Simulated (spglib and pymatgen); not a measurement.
K₂Mn₃S₄: monoclinic, a = 7.2714 Å, b = 5.9895 Å, c = 11.0541 Å, α = 90.00°, β = 112.29°, γ = 90.00°.

Question: Give the spacings of the planes (021) and (3 -2 2) and the angle between them.

Answer: d(021) = 2.874 Å, d(3 -2 2) = 1.553 Å, angle between normals 109.8°; both lie in the zone [2 1 -2].

Question: Compute d for (013) and (-2 -1 3) and their interplanar angle.

Answer: d(013) = 2.963 Å, d(-2 -1 3) = 2.710 Å, angle between normals 78.4°; both lie in the zone [3 -3 1].

Question: Compute d for (323) and (3 -1 -2) and their interplanar angle.

Answer: d(323) = 1.420 Å, d(3 -1 -2) = 2.243 Å, angle between normals 71.0°; both lie in the zone [-1 15 -9].

Structure: Materials Project mp-29861, relaxed with DFT. Worked out with spglib and pymatgen to 0.01 Å.
